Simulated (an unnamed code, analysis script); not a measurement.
**From E(q) to J by hand: a free-standing square V monolayer, spacing 3.002 Å**

Solve by hand for the leading couplings of a free-standing square V monolayer, spacing 3.002 Å from a few spiral energies, and test them on the rest.

Program: the unnamed code. Level of theory: LDA, PAW set soft_1. Results are calculated unless marked as measured.

### Step 1. Set-up

The cell holds 1 atom: 1 V. Its edges and angles: a = 3.002 Å, b = 3.002 Å, c = 14.000 Å, α = 90.0°, β = 90.0°, γ = 90.0°. An idealised lattice of chosen spacing, in vacuum. Vacuum lies along c.

### Step 2. One of the runs

File input.yaml:

```yaml
crystal:
  lattice:
    - [3.002, 0.0, 0.0]
    - [0.0, 3.002, 0.0]
    - [0.0, 0.0, 14.0]
  atoms:
    - { symbol: V, position: [0.0, 0.0, 0.5], spin: 2.88, spin_axis: [1.0, 0.0, 0.0] }
kpoints:
  mp_grid: { grid: [20, 20, 1] }
hamiltonian:
  xc: lda
  pseudopotentials: { kind: paw, paw: { folder: soft_1 }, xc_functional: pbe }
scf:
  occupations: { method: fermi_dirac, width: 0.1 }
  max_iter: 120
  convergence: { dr2_threshold: 1.0e-08 }
  lower_state_search: "off"
basis:
  ecutwfc: 420.0
magnetization:
  noncollinear: true
  spin_spiral: { q: [0.5, 0.5, 0.0] }
checkpoint:
  read: start
```

The run is started by

```sh
$ dft run input.yaml --threads 1 --pin off --max-ram 2048MiB --backend cpu --events-out ev --progress --plain --runs-dir out
```

Numbers of over 12 decimals in the logs are rounded to 6 here.

The program printed:

```text
Warning: checkpoint.read: spin treatment differs: saved collinear, current noncollinear; the saved charge density seeds this run and the saved magnetisation is carried along the axis that this deck's starting moments share; the saved density holds an absolute magnetisation of 3.5e0 μB; saved orbitals and DFT+U occupations are not carried; the saved PAW projector densities are carried along that axis
[...]
E_nonlocal   = 91.457705
  E_hartree    = 2048.580706
  E_xc         = -108.451687
  E_vxc        = -137.752113  (∫ρ·V_xc dr)
  E_paw        = -1076.611774  (= ΣΔE_a)
  E_vpaw       = -216.211605  (= ΣTr[D̂ρ^β])
  E_aug_tail   = 0.001045  (compensation charges beyond the density's cutoff)
  E_ewald      = 398.591982
  E_core_change = 0.346150  (= ΣΔE_core)
  E_smearing   = -0.165616  (= −TS)
  E_closure    = 0.000000  (closes the sum)
  Σ components = -2856.447712   (vs F -2856.447712, Δ=0.00e0)
[key lines of the parts left out:]
SCF converged after 9 iterations
Magnetization: |M| = 2.2990 μB,  M = (+2.2990, -0.0000, +0.0000) μB
Free energy (F): -2856.447712 eV
Fermi energy:    -1.898309 eV
```

Run time: 48 s. Hardware: 1 thread of Arm Neoverse V2, shared host; peak memory 0.85 GiB.

### Step 3. The energies

All runs are this input with another q; energies count from q = 0, for the one V atom of the cell, with the moments at 90° to the axis. The moment in the atom's sphere stays within 10 % of 2.89 μB.

| q (reciprocal lattice) | E(q) − E(0) (meV) |
| --- | --- |
| (0, 0.1, 0) | -14.84 |
| (0, 0.2, 0) | -43.39 |
| (0, 0.4, 0) | -83.02 |
| (0, 0.5, 0) | -88.09 |
| (0.1, 0.5, 0) | -84.31 |
| (0.2, 0.5, 0) | -70.68 |
| (0.4, 0.5, 0) | 1.97 |
| (0.5, 0.5, 0) | 20.67 |
| (0.4, 0.4, 0) | ? |
| (0.3, 0.3, 0) | -65.20 |
| (0.2, 0.2, 0) | -60.07 |
| (0.1, 0.1, 0) | -24.35 |

Wanted: the energy at q = (0.4, 0.4, 0).

### Step 4. The model

With E = −Σ J_ij e_i·e_j over ordered pairs of unit vectors, a spiral of cone angle θ has e_i·e_j = cos²θ + sin²θ cos(2π q·n) for atoms a lattice vector n apart. So E(q) − E(0) = sin²θ Σ_shells J_s c_s(q), with c_s(q) = Σ_n [1 − cos(2π q·n)] over the vectors of shell s; here sin²θ = 1.

The nearest 3 shells of V: 4 atoms at 3.00 Å, 4 atoms at 4.25 Å and 4 atoms at 6.00 Å.

| q | c_1 | c_2 | c_3 |
| --- | --- | --- | --- |
| (0, 0.1, 0) | 0.382 | 0.764 | 1.382 |
| (0, 0.2, 0) | 1.382 | 2.764 | 3.618 |
| (0, 0.4, 0) | 3.618 | 7.236 | 1.382 |
| (0, 0.5, 0) | 4 | 8 | 0 |
| (0.1, 0.5, 0) | 4.382 | 7.236 | 1.382 |
| (0.2, 0.5, 0) | 5.382 | 5.236 | 3.618 |
| (0.4, 0.5, 0) | 7.618 | 0.764 | 1.382 |
| (0.5, 0.5, 0) | 8 | 0 | 0 |
| (0.4, 0.4, 0) | 7.236 | 1.382 | 2.764 |
| (0.3, 0.3, 0) | 5.236 | 3.618 | 7.236 |
| (0.2, 0.2, 0) | 2.764 | 3.618 | 7.236 |
| (0.1, 0.1, 0) | 0.764 | 1.382 | 2.764 |

### Step 5. Solving for the couplings

3 wavevectors fix 3 couplings:

- 1.382 J_1 + 2.764 J_2 + 3.618 J_3 = -43.39 meV, at q = (0, 0.2, 0)
- 4 J_1 + 8 J_2 + 0 J_3 = -88.09 meV, at q = (0, 0.5, 0)
- 8 J_1 + 0 J_2 + 0 J_3 = 20.67 meV, at q = (0.5, 0.5, 0)

The solution is J_1 = 2.58 meV, J_2 = -12.3 meV and J_3 = -3.58 meV. The other points test it:

| q | from the model (meV) | computed (meV) |
| --- | --- | --- |
| (0, 0.1, 0) | -13.36 | -14.84 |
| (0, 0.4, 0) | -84.63 | -83.02 |
| (0.1, 0.5, 0) | -82.65 | -84.31 |
| (0.2, 0.5, 0) | -63.47 | -70.68 |
| (0.4, 0.5, 0) | 5.34 | 1.97 |
| (0.3, 0.3, 0) | -56.90 | -65.20 |
| (0.2, 0.2, 0) | -63.28 | -60.07 |
| (0.1, 0.1, 0) | -24.93 | -24.35 |

At the withheld point, 7.236 × (2.58) + 1.382 × (-12.3) + 2.764 × (-3.58) = -8.20 meV.

### Step 6. An ordering temperature

In mean field, classical unit spins order at k_BT = (2/3) J(q*), where J(q) = J(0) − Σ J_s c_s(q) and q* makes it largest. Here J(0) = 4 × (2.58) + 4 × (-12.3) + 4 × (-3.58) = -53.2 meV. On a grid of twelfths the sum Σ J_s c_s is lowest, -88.1 meV, at q* = (0, 0.5, 0) (or a point equivalent to it), so J(q*) = 34.89 meV. T = 2 × 34.89 / (3 × 0.08617) = 270 K.

### Step 7. Results

```yaml
predicted_at_the_withheld_point: -8.20 meV
computed_there: -15.0 meV
j_1: 2.58 meV
j_2: -12.3 meV
j_3: -3.58 meV
mean_field_temperature_by_hand: 270 K
```

In words: The model predicts -8.20 meV at the withheld point, and the run gave -15.0 meV, a miss of 6.2 % of the energy range. The points that fix the couplings were chosen among well-conditioned sets, weighing the miss at the visible test points against simple coefficients; there 3 shells miss by up to 8.3 meV, 7.6 % of the range. That is too much: this solution does not describe the spirals, and its couplings and temperature are no more than a scale. A least-squares fit of 5 shells to the points with a result, r.m.s. miss 1.4 meV, gives J_1 = 1.14, J_2 = -12.1 and J_3 = -3.93 meV and 239 K. In a sheet or chain isotropic couplings give no order above 0 K, so this temperature is only a scale. No spin–orbit coupling is included. Energies are free energies at a smearing of 0.1 eV, and with partly filled levels differences shift, at times strongly, as the smearing goes to zero. The cell was taken as built, with atoms unrelaxed. In doubt: the program's search for lower states was switched off, so a lower magnetic state than those reached may exist.

[Logs and program files are shortened in this print: banners, set-up blocks, solver, clock and traceback lines can be left out without a mark of their own.]

[Logs are printed without paths, hosts, clocks, repeated set-up lines and the standing remarks that a program may print on its own settings, such as how far it seeks lower states.]

[Hosts, paths, dates, database ids (printed as entryN), source tags and the programs' standing remarks are cut or masked in the printed files.]
